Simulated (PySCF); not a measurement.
Gas-phase reaction: 4 SnS + 4 SF3 ⇌ 4 SnF3 + S8

Method: PySCF energies plus ideal-gas RRHO corrections (1 bar). S°(298 K) at PBE0/def2-TZVP differs from the NASA 1993 table for SF3 (+10 J/mol/K), S8 (-8 J/mol/K); whether the harmonic model or the table's entry is off was not settled. † marks an energy on the PBE0/def2-TZVP geometry and frequencies; other levels use their own. MP2 and CCSD(T) freeze the core. Open shells (unrestricted): SF3 (multiplicity 2), SnF3 (multiplicity 2); the rest are closed-shell singlets. Sn: scalar-relativistic def2 core potential, no spin-orbit coupling. SnF3: computed as isolated molecules; such fragments, hydroxides, amides, oligomers or adducts are transient or little studied in the gas. MP2 isn't extrapolated to the basis-set limit; its ΔH°(298 K) is -1503.8 kJ in def2-SVP and -1340.4 kJ in def2-TZVPP. CCSD(T) isn't extrapolated to the basis-set limit. The harmonic model lacks anharmonicity and excited electronic states, which grow with temperature; levels with a mode under 35 cm⁻¹ are left out. Soft modes under 120 cm⁻¹ make the harmonic entropy rough for S8. Warning, large T1 diagnostic: SnS (CCSD(T)/def2-SVP†).

```tsv
level	ΔE electronic, kJ	ΔH°(298 K), kJ	ΔS°(298 K), J/K	ΔG°(1800 K), kJ
CCSD(T)/def2-SVP†	-1386	-1383	-474	-598
MP2/def2-TZVPP†	-1344	-1340	-474	-556
PBE/def2-SVP	-1188	-1184	-467	-413
PBE/def2-TZVP†	-1190	-1187	-474	-402
PBE0/def2-TZVP	-1281	-1278	-474	-493
ωB97X-V/def2-TZVP†	-1375	-1372	-474	-587
```
ΔH° is lowest at CCSD(T)/def2-SVP† and highest at PBE/def2-SVP. No reference value is set beside these.
